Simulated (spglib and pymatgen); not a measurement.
```
CELL_PARAMETERS angstrom
      4.98759    -4.57723     0.00000
      4.98759     4.57723     0.00000
     -1.41465     0.00000     5.14335
ATOMIC_POSITIONS crystal
  Ca 0.70160 0.29840 0.75000
  Ca 0.29840 0.70160 0.25000
  Fe 0.09180 0.90820 0.75000
  Fe 0.90820 0.09180 0.25000
  Si 0.80435 0.61985 0.26310
  Si 0.19565 0.38015 0.73690
  Si 0.38015 0.19565 0.23690
  Si 0.61985 0.80435 0.76310
  O  0.02785 0.21055 0.65390
  O  0.97215 0.78945 0.34610
  O  0.78945 0.97215 0.84610
  O  0.21055 0.02785 0.15390
  O  0.60995 0.11945 0.32480
  O  0.39005 0.88055 0.67520
  O  0.88055 0.39005 0.17520
  O  0.11945 0.60995 0.82480
  O  0.66730 0.63410 0.49860
  O  0.33270 0.36590 0.50140
  O  0.36590 0.33270 0.00140
  O  0.63410 0.66730 0.99860
```

Task: Give the reciprocal lattice vectors (with 2π) and the volume of the Brillouin zone.

Result: rows in 1/Å:
```
 0.6299  -0.6864   0.1732
 0.6299   0.6864   0.1732
 0.0000   0.0000   1.2216
```

Zone volume 1.056 Å⁻³.

Task: How many irreducible k-points remain of a Γ-centred 7×7×9 mesh, with time reversal?

Result: 128 of 441.

Coordinates from mp-18890 of the Materials Project (computed, not measured). Analysis: spglib and pymatgen, 0.01 Å.
